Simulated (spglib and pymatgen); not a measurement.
# Tl$_{2}$S: a form to analyse

Tl2S: trigonal, a = 12.6154 Å, b = 12.6154 Å, c = 19.1093 Å, α = 90.00°, β = 90.00°, γ = 120.00°.

Question: Give the spacings of the planes (311) and (-2 1 3) and the angle between them.

Answer: d(311) = 2.993 Å, d(-2 1 3) = 4.482 Å, angle between normals 113.3°; both lie in the zone [2 -11 5].

Question: Compute d for (-1 3 1) and (1 1 -2) and their interplanar angle.

Answer: d(-1 3 1) = 4.036 Å, d(1 1 -2) = 5.264 Å, angle between normals 65.3°; both lie in the zone [-7 -1 -4].

Question: Compute d for (2 -2 3) and (2 2 -1) and their interplanar angle.

Answer: d(2 -2 3) = 4.147 Å, d(2 2 -1) = 3.112 Å, angle between normals 96.1°; both lie in the zone [-1 2 2].

Structure: Materials Project mp-556516, relaxed with DFT. Worked out with spglib and pymatgen to 0.01 Å.
